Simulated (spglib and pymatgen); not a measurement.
A powder of CeCuSi is hexagonal.

Simulated powder pattern, Cu Kα, λ = 1.54184 Å (kinematic, ideal powder, no thermal factors, no anomalous dispersion; the 18 strongest lines at most, above 1 %, up to 2θ = 90°):

```json
[
 {"2θ (°)": "21.56", "I/Imax (%)": "1.8"},
 {"2θ (°)": "25.06", "I/Imax (%)": "25"},
 {"2θ (°)": "33.29", "I/Imax (%)": "100"},
 {"2θ (°)": "43.94", "I/Imax (%)": "12"},
 {"2θ (°)": "44.14", "I/Imax (%)": "35"},
 {"2θ (°)": "49.63", "I/Imax (%)": "1.4"},
 {"2θ (°)": "51.25", "I/Imax (%)": "7.4"},
 {"2θ (°)": "51.43", "I/Imax (%)": "3.6"},
 {"2θ (°)": "56.39", "I/Imax (%)": "21"},
 {"2θ (°)": "64.04", "I/Imax (%)": "22"},
 {"2θ (°)": "69.90", "I/Imax (%)": "2.9"},
 {"2θ (°)": "70.05", "I/Imax (%)": "2.9"},
 {"2θ (°)": "73.97", "I/Imax (%)": "9.4"},
 {"2θ (°)": "74.26", "I/Imax (%)": "19"},
 {"2θ (°)": "81.20", "I/Imax (%)": "5.6"},
 {"2θ (°)": "86.49", "I/Imax (%)": "3.5"}
]
```

Q: Index the lines and give the lattice centring and cell parameters.

A: Centring P, a = b = 4.1036 Å, c = 4.1214 Å, α = β = 90.00°, γ = 120.00°. Lines: 21.56° (0001), 25.06° (1 0 -1 0), 33.29° (1 0 -1 1), 43.94° (0002), 44.14° (1 1 -2 0), 49.63° (1 1 -2 1), 51.25° (1 0 -1 2), 51.43° (2 0 -2 0), 56.39° (2 0 -2 1), 64.04° (1 1 -2 2), 69.90° (2 0 -2 2), 70.05° (2 1 -3 0), 73.97° (1 0 -1 3), 74.26° (2 1 -3 1), 81.20° (3 0 -3 0), 86.49° (2 1 -3 2). The structure behind the pattern has space group P-6m2 (No. 187); the lines alone need not fix it.

The structure is the DFT-relaxed one (GGA, GGA+U or r2SCAN) of Materials Project entry mp-1226620. (spglib and pymatgen; tolerance 0.01 Å.)
